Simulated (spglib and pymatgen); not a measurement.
Space group P6/mmm (No. 191); a = b = 5.148 Å, c = 8.104 Å, α = β = 90.00°, γ = 120.00°

```
atom  site  symmetry       x       y       z
----  ----  --------  ------  ------  ------
Mg      1a     6/mmm  0.0000  0.0000  0.0000
Mn      6i       2mm  0.5000  0.5000  0.2505
Ge      2e       6mm  0.0000  0.0000  0.3356
Ge      2d      -6m2  0.3333  0.6667  0.5000
Ge      2c      -6m2  0.3333  0.6667  0.0000
```

Problem. Decompose the zone-centre vibrations into irreducible representations and say which are IR or Raman active.

Solution. Point group 6/mmm, 13 atoms in the primitive cell, 39 modes. Γ = 2A1g + 3B1g + B2g + 3E1g + 3E2g + 5A2u + B1u + B2u + 6E1u + E2u. Acoustic: A2u + E1u. IR active: 4A2u + 5E1u. Raman active: 2A1g + 3E1g + 3E2g. Silent: 3B1g + B2g + B1u + B2u + E2u. (Labels as in phonopy's character tables, standard setting.)

The structure is the DFT-relaxed one (GGA, GGA+U or r2SCAN) of Materials Project entry mp-1211250. Worked out with spglib and pymatgen to 0.01 Å.
